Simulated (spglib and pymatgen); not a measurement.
## DyZrSb in I4/mmm

Space group I4/mmm (No. 139); a = b = 4.268 Å, c = 16.619 Å, α = β = γ = 90.00°

| atom | site | symmetry | x | y | z |
|---|---|---|---|---|---|
| Dy | 4e | 4mm | 0.0000 | 0.0000 | 0.3237 |
| Zr | 4c | mmm. | 0.0000 | 0.5000 | 0.0000 |
| Sb | 4e | 4mm | 0.0000 | 0.0000 | 0.1335 |

### Question
List all atoms of the conventional cell.

### Answer
12 atoms, in fractional coordinates:

```tsv
atom	x	y	z
Dy	0.0000	0.0000	0.3237
Dy	0.0000	0.0000	0.6763
Dy	0.5000	0.5000	0.1763
Dy	0.5000	0.5000	0.8237
Zr	0.0000	0.5000	0.0000
Zr	0.0000	0.5000	0.5000
Zr	0.5000	0.0000	0.0000
Zr	0.5000	0.0000	0.5000
Sb	0.0000	0.0000	0.1335
Sb	0.0000	0.0000	0.8665
Sb	0.5000	0.5000	0.3665
Sb	0.5000	0.5000	0.6335
```

Coordinates from mp-5068 of the Materials Project (computed, not measured). Worked out with spglib and pymatgen to 0.01 Å.
